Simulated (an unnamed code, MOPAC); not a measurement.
Species: AlH2, net charge 1, singlet state. SMILES of the parent species: [AlH2]

Atoms: Al1, H2, H3. Bonds: Al1-H2, Al1-H3.

Bond lengths (Å) and angles (degrees) optimised at AM1 with MOPAC; PM3 with MOPAC; PM6 with MOPAC; MNDO with MOPAC; B3LYP/6-31G* with the unnamed code; MP2/6-31G* with the unnamed code, each started from the B3LYP-D3(BJ)/def2-TZVP structure (unnamed code) of the last column. A row stands for all coordinates that are equal there. 6-31G* holds six Cartesian d functions. No wavenumbers were computed at MNDO, MP2/6-31G*, so these may be saddle points.

```tsv
coordinate	AM1	PM3	PM6	MNDO	B3LYP/6-31G*	MP2/6-31G*	B3LYP-D3(BJ)/def2-TZVP
Al1-H2	1.398	1.524	1.549	1.365	1.557	1.554	1.549
H2-Al1-H3	180.0	180.0	180.0	180.0	180.0	180.0	180.0
```

Mean signed difference of all 2 bond lengths from B3LYP-D3(BJ)/def2-TZVP: AM1 -0.151 Å, PM3 -0.025 Å, PM6 0.000 Å, MNDO -0.185 Å, B3LYP/6-31G* 0.008 Å, MP2/6-31G* 0.005 Å.
